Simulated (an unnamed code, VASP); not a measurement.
# Cross-check of AlO2 between VASP and the unnamed code, part 2 of 2

Wanted: the spread between two codes on one cell, functional and k mesh. Of the first pair: The structure shown is the start of the unnamed-code relaxation below; VASP solves that cell, so the two are compared at the walk's first step.

VASP 6.6.1 and the unnamed code.

So far: The starting structure; the unnamed code: relaxation, revPBE; VASP: single point, revPBE, start cell, pair 1.

## 3. VASP: single point, revPBE, start cell, pair 1 (continued)

Level of this step: revPBE; plane waves and PAW (Al, O) (VASP).

Numbers of over 12 decimals in the logs are rounded to 6 here.

From OUTCAR (step 3):

```text
ion  position               nearest neighbor table
   1  0.000  0.000  0.327-   2 1.81   2 1.81   3 1.81   3 1.81   2 1.88   3 1.88
   2  0.664  0.336  0.294-   1 1.81   1 1.81   1 1.88
   3  0.336  0.664  0.360-   1 1.81   1 1.81   1 1.88

  LATTYP: Found a base centered orthorhombic cell.
 ALAT       =     2.6925306375
 B/A-ratio  =     1.8252616522
 C/A-ratio  =    10.1834250715

 Subroutine GETGRP returns: Found  4 space group operations
 (whereof  2 operations were pure point group operations)

The static configuration has the point symmetry C_1h.
 The point group associated with its full space group is C_2h.

 Found     25 irreducible k-points:

   k-points           NKPTS =     25   k-points in BZ     NKDIM =     25   number of bands    NBANDS=     13

   dimension x,y,z NGX =    24 NGY =   24 NGZ =  210
   dimension x,y,z NGXF=    48 NGYF=   48 NGZF=  420

   ENCUT  =  520.0 eV  38.22 Ry    6.18 a.u.   5.21  5.21 50.98*2*pi/ulx,y,z

   NELECT =      15.0000    total number of electrons

 k-points in reciprocal lattice and weights: Automatic mesh
   0.00000000  0.00000000  0.00000000       0.012
   0.11111111 -0.00000000  0.00000000       0.049
   0.22222222  0.00000000  0.00000000       0.049
   0.33333333  0.00000000  0.00000000       0.049
   0.44444444  0.00000000  0.00000000       0.049
   0.11111111  0.11111111  0.00000000       0.025
   0.22222222  0.11111111  0.00000000       0.049
   0.33333333  0.11111111  0.00000000       0.049
   0.44444444  0.11111111  0.00000000       0.049
[...]
0.44444444  0.44444444  0.00000000       0.025
  -0.44444444  0.44444444  0.00000000       0.025

 dipolmoment           0.000000      0.000000     -0.000004 electrons x Angstroem

 average (electrostatic) potential at core
       1 -83.5124       2 -80.1679       3 -80.1680

 E-fermi :  -6.5302

 k-point     1 :       0.0000    0.0000    0.0000
  band No.  band energies     occupation
    ...
      4      -7.9623      2.00000
      5      -7.6358      2.00000
      6      -7.0225      1.99989
      7      -6.6271      1.74819
      8      -6.5196      0.89475
      9       1.0772      0.00000
     10       1.4910      0.00000
     11       1.8481      0.00000
     12       2.2538      0.00000
     13       2.4980      0.00000

 k-point     2 :       0.1111   -0.0000    0.0000
  band No.  band energies     occupation
    ...
      4      -8.5926      2.00000
      5      -8.0193      2.00000
      6      -7.1392      1.99999
      7      -6.7202      1.95624
      8      -6.5012      0.71802
      9       1.4880      0.00000
     10       1.7912      0.00000
     11       2.1886      0.00000
     12       2.5762      0.00000
     13       2.8875      0.00000

 k-point     3 :       0.2222    0.0000    0.0000
  band No.  band energies     occupation
    ...
      3     -10.0133      2.00000
      4      -9.8233      2.00000
      5      -8.3975      2.00000
      6      -8.0728      2.00000
      7      -6.8659      1.99757
      8      -6.3359      0.04026
      9       2.5311      0.00000
     10       2.6949      0.00000
     11       3.1944      0.00000
     12       3.5451      0.00000
    ...

  Total        5.5591285      6.9797096      1.8174703      1.1120950      0.5584775     -1.0193677
  in kB       49.0960244     61.6420355     16.0511789      9.8215836      4.9322522     -9.0026520
  external PRESSURE =      42.2630796 kB  Pullay stress =       0.0000000 kB

  energy-cutoff  :      520.00
  volume of cell :      181.41
      direct lattice vectors                 reciprocal lattice vectors
     2.801908000  0.000000000  0.000000000     0.356899656  0.227950917  0.000000000
    -1.508196000  2.361362000  0.000000000     0.000000000  0.423484413  0.000000000
     0.000000000  0.000000000 27.419184000     0.000000000  0.000000000  0.036470815

 POSITION                                       TOTAL-FORCE (eV/Angst)
 -----------------------------------------------------------------------------------
      0.00000      0.00000      8.96232        -0.000000      0.000000     -0.000000
      1.35413      0.79319      8.05753         0.563544     -0.308747     -1.029659
     -0.06042      1.56817      9.86712        -0.563544      0.308747      1.029659
 -----------------------------------------------------------------------------------
    total drift:                                0.000004     -0.001197     -0.001667

  FREE ENERGIE OF THE ION-ELECTRON SYSTEM (eV)
  ---------------------------------------------------
  free  energy   TOTEN  =       -18.3352858093 eV

  energy  without entropy=      -18.3032340860  energy(sigma->0) =      -18.31925995

 vacuum level on the upper side and lower side of the slab         1.822         1.823

 total charge
# of ion       s       p       d       tot
------------------------------------------
    1        0.341   0.471   0.000   0.812
    2        1.583   3.509   0.000   5.092
    3        1.583   3.509   0.000   5.092
--------------------------------------------------
tot          3.508   7.489   0.000  10.997

[... 3 further parts left out ...]
```

## 4. Side by side

Known differences besides the potentials themselves: the unnamed code cuts the interaction across the vacuum, VASP repeats the sheet with a dipole correction (LDIPOL); the cutoff is 420 eV in the unnamed code and 520 eV in VASP; the unnamed code makes its cores anew for this functional, VASP keeps those of its PBE data sets. Total energies have different zeros and are not compared.

Forces (eV/Å; atoms numbered as in POSCAR):

| atom | unnamed code x, y, z | VASP x, y, z |
| --- | --- | --- |
| Al1 | 0.000, 0.000, 0.000 | 0.000, 0.000, 0.000 |
| O2 | 0.562, -0.308, -1.041 | 0.564, -0.309, -1.030 |
| O3 | -0.562, 0.308, 1.041 | -0.564, 0.309, 1.030 |

The forces differ by 5.3 meV/Å r.m.s., which is 0.9 % of the r.m.s. force of 0.572 eV/Å (both taken over all components). Where the cell holds vacuum, a pressure given here is an average over it and none of the material.

## 5. The unnamed code: relaxation, revPBE

This run makes the geometry at which the two programs are then compared.

The structure compared here is the end of the unnamed-code relaxation.

This is the run of step 2 again, met here at its other cell.

## 6. VASP: single point, revPBE, relaxed cell, pair 2

The same cell, functional, mesh and smearing now go to VASP, with its own data sets.

INCAR reads:

```
SYSTEM = AlO2
PREC = Accurate
ENCUT = 520
EDIFF = 1E-06
NELM = 120
ISMEAR = -1
SIGMA = 0.05
LREAL = .FALSE.
ALGO = Normal
GGA = RE
NBANDS = 13
LORBIT = 11
LWAVE = .FALSE.
LCHARG = .FALSE.
ISIF = 2
LDIPOL = .TRUE.
IDIPOL = 3
DIPOL = 0.5 0.5 0.327
LVHAR = .TRUE.
LASPH = .TRUE.
GGA_COMPAT = .FALSE.
NELMDL = -8
```

POSCAR reads:

```
AlO2
1.0
    2.9367857406      0.0650042672      0.0000000000
   -1.5260138140      2.5100234820      0.0000000000
    0.0000000000      0.0000000000     27.4191844023
Al O
1 2
Direct
    0.0000000000      0.0000000000      0.3268632027
    0.6667535949      0.3332464051      0.2941734768
    0.3332464051      0.6667535949      0.3595529287
```

KPOINTS reads:

```
Automatic mesh
0
Gamma
9 9 1
0 0 0
```

Potentials, in the order of the species: Al and O (PBE family, release 64).

Command:

```console
$ mpirun -np 1 vasp_std
```

Log:

```text
[banner, memory and clock lines left out]
running    1 mpi-ranks, on    1 nodes
[...]
[... a notice as in an earlier step ...]

 LDA part: xc-table for (Slater+PW92), standard interpolation
 POSCAR, INCAR and KPOINTS ok, starting setup
[...]
entering main loop
       N       E                     dE             d eps       ncg     rms          rms(c)
DAV:   1     0.128414037316E+03    0.12841E+03   -0.54258E+03   722   0.788E+02
DAV:   2    -0.709429575195E+01   -0.13551E+03   -0.12321E+03  1199   0.184E+02
DAV:   3    -0.200161341692E+02   -0.12922E+02   -0.12776E+02   835   0.766E+01
DAV:   4    -0.202486133619E+02   -0.23248E+00   -0.23184E+00   845   0.118E+01
[...]
DAV:  23    -0.187357724026E+02   -0.41831E-05   -0.13081E-07   530   0.233E-03    0.341E-04
DAV:  24    -0.187357740146E+02   -0.16121E-05   -0.20157E-08   635   0.958E-04    0.124E-04
DAV:  25    -0.187357741700E+02   -0.15537E-06   -0.37973E-09   660   0.420E-04
   1 F= -.18735774E+02 E0= -.18719074E+02  d E =-.334012E-01
```

Parts of OUTCAR (step 6):

```text
  Total       -0.0556032     -0.0504161     -0.0694645      0.0040607     -0.0001173      0.0002140
  in kB       -0.4349114     -0.3943393     -0.5433298      0.0317616     -0.0009172      0.0016742
  external PRESSURE =      -0.4575268 kB  Pullay stress =       0.0000000 kB

 POSITION                                       TOTAL-FORCE (eV/Angst)
 -----------------------------------------------------------------------------------
      0.00000      0.00000      8.96232         0.000000      0.000000     -0.000000
      1.44957      0.87980      8.06600        -0.000102      0.000056      0.014007
     -0.03880      1.69523      9.85865         0.000102     -0.000056     -0.014007
 -----------------------------------------------------------------------------------
    total drift:                                0.000001     -0.000001      0.000004

  FREE ENERGIE OF THE ION-ELECTRON SYSTEM (eV)
  ---------------------------------------------------
  free  energy   TOTEN  =       -18.7357741700 eV

  energy  without entropy=      -18.7023729723  energy(sigma->0) =      -18.71907357

[... 1 part as in an earlier step ...]

[... 2 further parts left out ...]
[key lines of the parts left out:]
E-fermi :  -6.4997
```

## 7. Comparison

The largest component of a force difference here is 14 meV/Å. Where the cell holds vacuum, a pressure given here is an average over it and none of the material.

## 8. Outcome

| Quantity | Value |
| --- | --- |
| r.m.s. force difference (single point, revPBE, start cell, pair 1) | 0.93 % of the r.m.s. force |
| r.m.s. force difference (single point, revPBE, relaxed cell, pair 2) | 6.6 meV/Å |

**Reading.** The r.m.s. force difference is 6.6 meV/Å (single point, revPBE, relaxed cell, pair 2), within the 12 meV/Å picked in this series as the mark of a large difference. Such differences can come from data sets, numerical settings and the points named under the comparisons, not from the functional's error against experiment.

[Lines on the potential files, build, host, timing and source positions are cut from VASP's logs without a mark.]

[Logs are printed without paths, hosts, clocks, repeated set-up lines and the standing remarks that a program may print on its own settings, such as how far it seeks lower states.]

[Hosts, paths, dates, database ids (printed as entryN), source tags and the programs' standing remarks are cut or masked in the printed files.]

[VASP runs that did not converge can be left out without a line of their own.]
